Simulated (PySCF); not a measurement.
Gas-phase reaction: GeH2Cl2 + GeCl2 + Cl2 ⇌ 2 GeHCl3

Computed with PySCF and rigid-rotor harmonic-oscillator thermochemistry at 1 bar. † marks an energy on the PBE0/def2-TZVP geometry and frequencies. CCSD(T) freezes the core. All species are closed-shell singlets. B3LYP is the form with VWN-RPA correlation. Ge: all electrons, no relativistic terms. CCSD(T) isn't extrapolated to the basis-set limit; its ΔH°(298 K) is -376.3 kJ in def2-SVP and -369.0 kJ in def2-TZVPP. The harmonic model lacks anharmonicity and excited electronic states, which grow with temperature; levels with a mode under 35 cm⁻¹ are left out.

ΔH° and ΔS° at 298 K: B3LYP/def2-TZVP† -304 kJ, -160 J/K; BLYP/def2-TZVP† -270 kJ, -160 J/K; CCSD(T)/def2-SVP† -376 kJ, -160 J/K; HF/def2-TZVP† -368 kJ, -160 J/K.

With the heat capacities included, give log10 K (1 bar) at 500, 800, 1000, 1600, 1800 K from B3LYP/def2-TZVP†, BLYP/def2-TZVP†, CCSD(T)/def2-SVP†, HF/def2-TZVP†.


```csv
T (K),B3LYP/def2-TZVP†,BLYP/def2-TZVP†,CCSD(T)/def2-SVP†,HF/def2-TZVP†
500,23.5,19.9,31.0,30.1
800,11.7,9.5,16.4,15.9
1000,7.8,6.0,11.6,11.1
1600,2.1,1.0,4.4,4.2
1800,1.0,0.0,3.1,2.9
```
